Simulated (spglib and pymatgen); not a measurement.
Simulated powder pattern, Cu Kα1, λ = 1.54056 Å (kinematic, ideal powder, no thermal factors, no anomalous dispersion; the 14 strongest lines at most, above 1 %, up to 2θ = 90°):

```csv
2θ (°),I/Imax (%)
14.23,46
14.89,19
22.01,17
22.59,40
30.79,19
31.74,100
32.16,55
34.85,30
36.82,28
41.02,17
43.31,21
44.50,19
54.89,18
63.10,21
```

### Question
Which structure gives this pattern?
(A) CdI2, P-3m1 (No. 164), a = b = 4.2919 Å, c = 43.3968 Å, α = β = 90.00°, γ = 120.00°
(B) Ca3Cd2, P4₂/mnm (No. 136), a = b = 8.7946 Å, c = 8.0705 Å, α = β = γ = 90.00°
(C) CaZn, Pm-3m (No. 221), a = b = c = 3.6487 Å, α = β = γ = 90.00°
(D) Ca2Ni7, R-3m, hexagonal axes (No. 166), a = b = 4.9885 Å, c = 35.8526 Å, α = β = 90.00°, γ = 120.00°

### Answer
B, Ca3Cd2, P4₂/mnm (No. 136), a = b = 8.7946 Å, c = 8.0705 Å, α = β = γ = 90.00°

Other candidates: CaZn, DFT-relaxed, Materials Project mp-1039147; CdI2, DFT-relaxed, Materials Project mp-567402; Ca2Ni7, DFT-relaxed, Materials Project mp-1105997.

The structure is the DFT-relaxed one (GGA, GGA+U or r2SCAN) of Materials Project entry mp-18167. By spglib and pymatgen, symprec 0.01 Å.
